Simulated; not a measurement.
# Is ZrCuPt in the AlB2 type a stable metal?, part 2 of 3

Question: is the lattice of ZrCuPt in the AlB2 type stable, and if so, what are its coupling constant and resistivity?

DFT PBE, scalar-relativistic, plane waves, PAW; PAW set soft_1.

So far. Step 2 (Rough relaxation): The largest force is now zero by symmetry and the largest stress component 0.092 GPa.

The structure was built from a prototype and need not be the compound's stable phase.

## 3. Relaxation

The structure is brought to rest under this functional.

Contents of input.yaml:

```yaml
crystal:
  lattice:
    - [4.4684899247, 0.0, 0.0]
    - [-2.2342449623, 3.8698257913, 0.0]
    - [0.0, 0.0, 2.8611625814]
  atoms:
    - { symbol: Zr, position: [0.0, 0.0, 0.0] }
    - { symbol: Cu, position: [0.3333333333, 0.6666666667, 0.5] }
    - { symbol: Pt, position: [0.6666666667, 0.3333333333, 0.5] }
kpoints:
  mp_grid: { grid: [9, 9, 10] }
hamiltonian:
  xc: pbe
  pseudopotentials: { kind: paw, paw: { folder: soft_1 } }
scf:
  occupations: { method: gaussian, width: 0.1 }
output:
  forces: true
  stress: true
  eigenvalues: true
relax:
  adjacent_minimum: "off"
  f_tol: 0.005
  max_steps: 80
  cell: { stress_tol: 0.05 }
```

The run is started by

```
$ dft run input.yaml --threads 4 --pin off --max-ram 12288MiB --backend cpu --events-out ev --progress --plain --runs-dir out
```

Numbers of over 12 decimals in the logs are rounded to 6 here.

Output:

```text
[the first part of the log is left out]
  E_vxc        = -544.772149  (∫ρ·V_xc dr)
  E_paw        = -14263.432415  (= ΣΔE_a)
  E_vpaw       = -1155.459895  (= ΣTr[D̂ρ^β])
  E_aug_tail   = 0.001936  (compensation charges beyond the density's cutoff)
  E_ewald      = -6612.450204
  E_smearing   = -0.012567  (= −TS)
  E_closure    = -0.000000  (closes the sum)
  Σ components = -23335.593292   (vs F -23335.593292, Δ=0.00e0)
[...]
--- Stress (GPa, compression-positive) ---
        0.008176       0.000000       0.000000
        0.000000       0.008176       0.000000
       -0.000000       0.000000      -0.011316
  P = ⅓ Tr σ = 0.0017 GPa (0.017 kbar)
--- Band table (eV; the first three rows and the last of 72) ---
[...]
--- Relaxed structure (4 steps of the walk, 4 accepted, 1 SCFs on fresh bases) ---
[...]
cell:  # Å, volume = 49.5546 Å³
    - [4.453223, -2.8768927991659886e-11, -4.1764238142212492e-19]
    - [-2.226611, 3.856604, 2.088211907087261e-19]
    - [-2.674153403666776e-19, 0, 2.885390]
  atoms:
    - { symbol: Zr, position: [0, 0, 0] }
    - { symbol: Cu, position: [0.333333, 0.666667, 0.500000] }
    - { symbol: Pt, position: [0.666667, 0.333333, 0.500000] }
```

The job ended after 26 s (4 threads of Arm Neoverse N1, shared host; peak memory 0.48 GiB).

The steps of the relaxation:

```
step  energy less that of the first step (eV)  largest force component (eV/Å)  pressure (GPa)  volume (Å³)
   1                                   0.0000                          0.0000            0.00        49.48
   2                                  -0.0019                          0.0000           -0.26        49.65
   3                                  -0.0020                          0.0000            0.29        49.47
   4                                  -0.0021                          0.0000            0.00        49.55
   5                                  -0.0021                          0.0000            0.00        49.55
```

The log counts 1 steps on a newly chosen plane-wave basis, not all of them marked here; energy and pressure can jump at such steps.

```
conventional cell, symmetrised  before  after  change
                         a (Å)   4.468  4.453  -0.3 %
                         b (Å)   4.468  4.453  -0.3 %
                         c (Å)   2.861  2.885  +0.8 %
              volume (Å³/atom)   16.49  16.52  +0.2 %
```

Final coordinates:

```xyz
3
Lattice="4.4532 0.0000 0.0000 -2.2266 3.8566 0.0000 0.0000 0.0000 2.8854" Properties=species:S:1:pos:R:3 pbc="T T T"
Zr    0.0000    0.0000    0.0000
Cu    0.0000    2.5711    1.4427
Pt    2.2266    1.2855    1.4427
```

Numbers from this step:

- pressure: 0.001679 GPa
- volume per atom: 16.52 Å³/atom

The largest force is now zero by symmetry and the largest stress component 0.011 GPa.

## 4. Tight relaxation

No force is left; the cell is relaxed once more with another smearing and tight thresholds.

input.yaml, the sections that differ from step 3:

```yaml
crystal:
  lattice:
    - [4.4532228539, 0.0, 0.0]
    - [-2.2266114269, 3.8566041202, 0.0]
    - [0.0, 0.0, 2.885390027]
  atoms:
    - { symbol: Zr, position: [0.0, 0.0, 0.0] }
    - { symbol: Cu, position: [0.3333333333, 0.6666666667, 0.5] }
    - { symbol: Pt, position: [0.6666666667, 0.3333333333, 0.5] }
scf:
  occupations: { method: methfessel_paxton, width: 0.2 }
relax:
  adjacent_minimum: "off"
  f_tol: 0.001
  max_steps: 60
  cell: { stress_tol: 0.01 }
# kpoints, hamiltonian, output: as in step 3
```

Output:

```text
[the first part of the log is left out]
  E_vxc        = -544.768940  (∫ρ·V_xc dr)
  E_paw        = -14263.406941  (= ΣΔE_a)
  E_vpaw       = -1155.415904  (= ΣTr[D̂ρ^β])
  E_aug_tail   = 0.001938  (compensation charges beyond the density's cutoff)
  E_ewald      = -6611.799362
  E_smearing   = -0.001037  (= −TS)
  E_closure    = 0.000000  (closes the sum)
  Σ components = -23335.586321   (vs F -23335.586321, Δ=0.00e0)
[...]
--- Stress (GPa, compression-positive) ---
       -0.000041       0.000000       0.000000
       -0.000000      -0.000041       0.000000
        0.000000       0.000000      -0.000226
  P = ⅓ Tr σ = -0.0001 GPa (-0.001 kbar)
--- Band table (eV; the first three rows and the last of 72) ---
[...]
--- Relaxed structure (4 steps of the walk, 3 accepted, 1 SCFs on fresh bases) ---
[...]
cell:  # Å, volume = 49.5647 Å³
    - [4.452123, -2.886036651069985e-11, 0.0]
    - [-2.226062, 3.855652, 0.0]
    - [0.0, 0.0, 2.887401]
  atoms:
    - { symbol: Zr, position: [0, 0, 0.0] }
    - { symbol: Cu, position: [0.333333, 0.666667, 0.500000] }
    - { symbol: Pt, position: [0.666667, 0.333333, 0.500000] }
```

Run time: 26 s. Hardware: 4 threads; peak memory 0.48 GiB; 100 s of CPU time.

Little changed from the start: no atom moved by 0.005 Å and no cell edge by 0.1 %.

Numbers from this step:

| Quantity | Value |
| --- | --- |
| pressure | -1.03e-4 GPa |

The largest force is now zero by symmetry and the largest stress component 2.3e-4 GPa, small enough for phonons.

## 5. Phonons by linear response: q 2×2×2, k 4×4×6

Before any scattering is computed, the phonons show whether the structure is a minimum.

Contents of input.yaml:

```yaml
crystal:
  lattice:
    - [4.4521231694, 0.0, 0.0]
    - [-2.2260615847, 3.8556517655, 0.0]
    - [0.0, 0.0, 2.8874014514]
  atoms:
    - { symbol: Zr, position: [0.0, 0.0, 0.0] }
    - { symbol: Cu, position: [0.3333333333, 0.6666666667, 0.5] }
    - { symbol: Pt, position: [0.6666666667, 0.3333333333, 0.5] }
kpoints:
  mp_grid: { grid: [4, 4, 6] }
hamiltonian:
  xc: pbe
  pseudopotentials: { kind: paw, paw: { folder: soft_1 } }
scf:
  occupations: { method: methfessel_paxton, width: 0.2 }
output:
  eigenvalues: true
phonons:
  method: dfpt
  qmesh: [2, 2, 2]
  temperatures: { t_max: 1000, t_step: 50 }
  qpath:
    path:
      - [[0.0, 0.0, 0.0], [0.5, 0.0, 0.0], [0.33333333, 0.33333333, 0.0], [0.0, 0.0, 0.0], [0.0, 0.0, 0.5], [0.5, 0.0, 0.5], [0.33333333, 0.33333333, 0.5], [0.0, 0.0, 0.5]]
      - [[0.5, 0.0, 0.5], [0.5, 0.0, 0.0]]
      - [[0.33333333, 0.33333333, 0.5], [0.33333333, 0.33333333, 0.0]]
    npoints: 10
```

Output:

```text
[...]
Crystal: 3 atoms, lattice volume = 49.565 Å³
Basis set: ecut = 420 eV, 963 PW (Γ), exchange–correlation on 60×60×40 points (8 copies of the dense FFT grid, shifted against one another)
Bands: 30, of which v1, the nominal top of the filled ones, is band 25 counted from 1 (24 counted from 0)
Symmetry: 12 space group operations
k-points: 16 of 96 (time reversal used)
[...]
SCF iter   1: F=—  HF=-23345.496152 eV  |F-HF|=—  |Δ(HF+E_count)|=         —  Δρ=3.60e-1  dr2=1.02e2  ethr=3.10e-3  ⟨swp⟩=4.3  Hψ=1592  notcnv=0
[...]
SCF iter  14: F=-23335.583814 eV  HF=-23335.583814 eV  |F-HF|=1.46e-11  |Δ(HF+E_count)|=  7.28e-12  S|Δr|=    0.00e0  Δρ=1.22e-7  dr2=4.09e-12  ethr=1.00e-12  ⟨swp⟩=7.6  Hψ=2122  notcnv=0
SCF 1 converged in 14 iterations: F = -23335.583814 eV  dr2 = 4.09e-12
[...]
phonons: the bands overlap, so this run is a metal and interpolates without the dipole-dipole term. If the crystal is really an insulator or semiconductor, its LO-TO splitting is missing
NSCF: frozen V_eff on 16 k-points
WARN: eigensolver did not converge (k=10): 1 band(s) unlocked after 20 sweeps at ethr=1.50e-12 eV (storage-precision floor; scheduled 1.00e-12 eV) (lowest unlocked band 29, counted from 0; max residual 3.47e-6 eV among the unlocked bands, 3.47e-6 eV over every band; other slots of this pass that fall short are told together in one closing line; warning suppressed until the next SCF loop or pass starts)
[...]
DFPT response loops at q = (0, 0, 0) (fractional): preconditioner auto → Kerker (q_TF=auto, 2.723 Å⁻¹) (partly filled bands, converged f_vac=0.000); β = 1.00, the filter's whole step (`scf.mixing.beta` (0.50) is not read by the response loops under this deck's `scf.mixing.preconditioner`; to damp them name `kerker` or `kerker_dos`, under which they read `scf.mixing.beta`, and type it under 1.00, their step now; both keys bind the ground state too); Broyden in place of MSR1
[...]
SCF converged after 14 iterations
Stability not checked: this state was not tested for a lower state beside it, because cold or Methfessel-Paxton smearing, or corrected tetrahedra, fill the levels in a way that the test cannot read (fill_not_monotonic; see scf.lower_state_search)
Free energy (F): -23335.583814 eV
[...]
Internal energy: -23335.575422 eV  (E = F + TS)
E sigma→0 (E₀):  -23335.581716 eV
Entropy (-TS):   -0.008392 eV (-2.797 meV/atom)
Fermi energy:    17.620204 eV
[...]
--- Band table (eV; the first three rows and the last of 16) ---
  k-point 0: bands = [... 21 lower, 15.6584, 15.6584, 16.7055, 16.8171, 16.8171, 21.6620, 21.6620, 22.1415, ... 1 higher]
  k-point 1: bands = [... 21 lower, 15.3836, 15.3836, 17.6834, 17.8253, 17.8253, 20.6750, 20.6750, 22.2805, ... 1 higher]
  k-point 2: bands = [... 21 lower, 15.1195, 15.6775, 19.1319, 19.2228, 19.2228, 19.9979, 19.9979, 22.7050, ... 1 higher]
  k-point 15: bands = [... 21 lower, 16.0194, 16.5503, 17.5619, 17.8362, 18.0252, 19.1759, 21.0012, 22.7265, ... 1 higher]
--- Phonons (Γ-DFPT): 6 representative perturbations + reference (Σ response iterations 20) ---
  ASR residual: 1.372e-4 → 0.000e0 eV/Å²; symmetrization residual: 1.850e-5 eV/Å²
  ASR residual per site (eV/Å²): 3.25e-5 1.37e-4 1.13e-4
  Γ frequencies (cm⁻¹): 0.00 0.00 0.00 59.44 125.45 150.69 150.69 209.70 209.70
--- Phonons (arbitrary-q DFPT): 4 irreducible q on the 2×2×2 mesh ---
  q = [0.0000, 0.0000, 0.0000] (star 1, of the zone-centre solve; hermiticity 3.88e-6, symmetrization 2.32e-12): -0.00 0.00 0.00 59.44 125.45 150.69 150.69 209.70 209.70
  q = [0.0000, 0.0000, -0.5000] (star 1, 6 solved perturbations in 132 linear systems a pass and spin channel, the states on 28 of 96 k-point pairs; hermiticity 1.02e-6, symmetrization 2.67e-9): 60.77 60.77 76.51 76.51 95.46 130.61 202.55 202.55 226.60
  q = [0.0000, -0.5000, 0.0000] (star 3, 9 solved perturbations on 28 of 96 k-point pairs; hermiticity 3.16e-6, symmetrization 4.43e-13): 45.72 76.32 78.89 107.07 116.72 117.17 146.67 201.98 220.66
[...]
sum rule: each row above includes the acoustic sum rule's correction from the zone centre's row sums; it moved no ω² by more than (0.77 cm⁻¹)²
  mesh force constants: q→R imaginary residual 1.12e-17; ASR residual 1.372e-4 → 0.000e0 eV/Å²; symmetrization residual 1.243e-14 eV/Å²
  interpolated dispersion: 93 rows × 9 modes
  density of states and harmonic sums: on the 16×16×22 q-mesh, interpolated from the force constants of a 2×2×2 supercell (no non-analytic term)
  largest difference from the sums on the solved wave vectors: F 8.98e-2 eV, S 1.19e-4 and C_V 3.07e-5 eV/K
  zero-point energy: 0.069374 eV/cell   skipped modes (ω ≤ 0): 142, of them read as no rigid motion or as one in doubt: 139 (4.043e-1 modes/cell left out, lowest -113.92 cm⁻¹)   left out of the sums: 4.50e-2 of the cell's modes: C_V's classical limit lies that fraction below 3 k_B per atom; for a crystal, a wire or a layer, F and S can be off by more, and a phonons.interpolated_qmesh denser along its periods is the remedy for the sampling
```

It took 64 s on 4 threads; peak memory 0.57 GiB.

Numbers from this step:

| Item | Value |
| --- | --- |
| share of imaginary modes in the plain interpolation between solved wavevectors | 0.0435 |
| highest frequency, solved or plainly interpolated | 246 cm⁻¹ |

Solved on the 2×2×2 mesh alone; all other wavevectors are interpolated. The phonon branches at the labelled points (cm⁻¹):

```
    point  branch 1  branch 2  branch 3  branch 4  branch 5  branch 6  branch 7  branch 8  branch 9
        Γ         0         0         0        59       126       151       151       210       210
  halfway        30        49        69        88       123       135       137       209       216
        M        46        76        79       107       117       117       147       202       221
  halfway        48        76        84       101       113       120       150       204       219
        K        49        76        93        98       107       121       155       205       217
  halfway        34        55        72        97       121       133       134       209       216
        Γ         0         0         0        59       126       151       151       210       210
  halfway        29        29        90        96       124       124       176       206       206
        A        61        61        76        76        96       131       202       202       227
  halfway       -73        75        82        96       100       134       199       208       236
        L      -114        74        99       101       115       135       196       214       243
  halfway      -101        64        75       112       117       135       196       212       244
        H       -68       -51        76       115       120       135       197       211       246
  halfway       -78        72        75       101       105       135       199       209       238
        A        61        61        76        76        96       131       202       202       227
jump to L      -114        74        99       101       115       135       196       214       243
  halfway       -17        74        93       109       111       124       179       207       217
        M        46        76        79       107       117       117       147       202       221
jump to H       -68       -51        76       115       120       135       197       211       246
  halfway        49        61        75       108       114       136       183       200       220
        K        49        76        93        98       107       121       155       205       217
```

The phonon branches as a text plot (rows in cm⁻¹):

```
    239 |                          ************   *      **
    224 |   **********         ****            *** * ****  ******
    209 |***************************************************  ***
    194 |                    *     ************   ***    *****
    179 |                                            *
    164 |                   *                                *
    149 |**   *******  *****                          * *    ****
    134 |  ***       **   ***   ********************  ** ****
    119 |*****************   ***     ********     ***************
    104 |   **********       **  ********    **** *******  ******
     89 |       ****  *     *****  **  *      ** *   ***       **
     74 |  ************   **     ********************************
     59 |****        * *** *    ***         *   **    **     ****
     44 |  * ******** **  *   **  *        *            *   *
     29 | ***        ****   **           *     *
     14 |**            ** **                               **
     -1 |                *
    -16 |                                            *
    -31 |                                                 *
    -46 |                          *      *              * *
    -61 |                                 *   *     *    **
    -76 |                                    *
    -91 |                           *    * **      *
   -106 |                            ****         *
         Γ    M   K      Γ       A    L   H     A|L     M|H     K
```

Lowest modes at the softest wavevector of the mesh. The modes at q = (0.500, 0.500, 0.500) (shares of kinetic energy by element, %) (negative means imaginary):

```
mode  frequency (cm⁻¹)  Zr %  Cu %  Pt %
   1            -113.9    87     9     4
   2              74.0     0    18    82
   3              99.1   100     0     0
   4             100.8     5    80    15
   5             114.8     0     7    93
   6             135.1     9    10    81
```

Displacements in mode 1 (-113.9 cm⁻¹), the largest set to 1, in the home cell:
```
Zr1  1.00 -0.58  0.00
Cu2  0.00  0.00 -0.45
Pt3  0.00  0.00  0.17
```

Displacements in mode 2 (74.0 cm⁻¹), the largest set to 1, in the home cell:
```
Zr1  0.00  0.00  0.00
Cu2  0.47  0.82  0.00
Pt3 -0.58 -1.00  0.00
```

Among the solved wavevectors the lowest mode, translations apart, is -114 cm⁻¹, imaginary.

(Part 2 of 3 ends here.)

[Logs are printed without paths, hosts, clocks, repeated set-up lines and the standing remarks that a program may print on its own settings, such as how far it seeks lower states.]

[Hosts, paths, dates, database ids (printed as entryN), source tags and the programs' standing remarks are cut or masked in the printed files.]
